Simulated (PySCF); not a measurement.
Gas-phase reaction: BH₂Cl + B → Cl + 2 BH

Energies from PySCF (xtb for GFN2), thermal terms from the rigid-rotor harmonic-oscillator model, ideal gas at 1 bar. † marks an energy on the PBE0/def2-TZVP geometry and frequencies; other levels use their own. CCSD(T) freezes the core. Open shells (unrestricted): B (multiplicity 2, electronic degeneracy 6), Cl (multiplicity 2, electronic degeneracy 6); the rest are closed-shell singlets. GFN2 has no spin-polarisation term. Spin-orbit splitting is ignored; it lowers the true energy and changes the entropy of B, Cl. B3LYP is the form with VWN-RPA correlation. BH₂Cl: computed as isolated molecules; such fragments, hydroxides, amides, oligomers or adducts are transient or little studied in the gas. CCSD(T) isn't extrapolated to the basis-set limit; its ΔH°(298 K) is 500.2 kJ in def2-SVP and 503.9 kJ in def2-TZVPP. The harmonic model lacks anharmonicity and excited electronic states, which grow with temperature; levels with a mode under 35 cm⁻¹ are left out.

ΔH° and ΔS° at 298 K: B3LYP/def2-TZVP† 527 kJ, 124 J/K; BLYP/def2-TZVP† 521 kJ, 124 J/K; CCSD(T)/def2-TZVPP† 504 kJ, 124 J/K; GFN2-xTB 430 kJ, 122 J/K.

Q: With the heat capacities included, give log10 K (1 bar) at 500, 600, 1000, 1600, 2500 K from B3LYP/def2-TZVP†, BLYP/def2-TZVP†, CCSD(T)/def2-TZVPP†, GFN2-xTB.

A: 
| T (K) | B3LYP/def2-TZVP† | BLYP/def2-TZVP† | CCSD(T)/def2-TZVPP† | GFN2-xTB |
|---|---|---|---|---|
| 500 | -48.5 | -47.8 | -46.1 | -38.5 |
| 600 | -39.3 | -38.7 | -37.3 | -30.9 |
| 1000 | -20.8 | -20.5 | -19.6 | -15.9 |
| 1600 | -10.4 | -10.2 | -9.7 | -7.4 |
| 2500 | -4.3 | -4.1 | -3.8 | -2.4 |
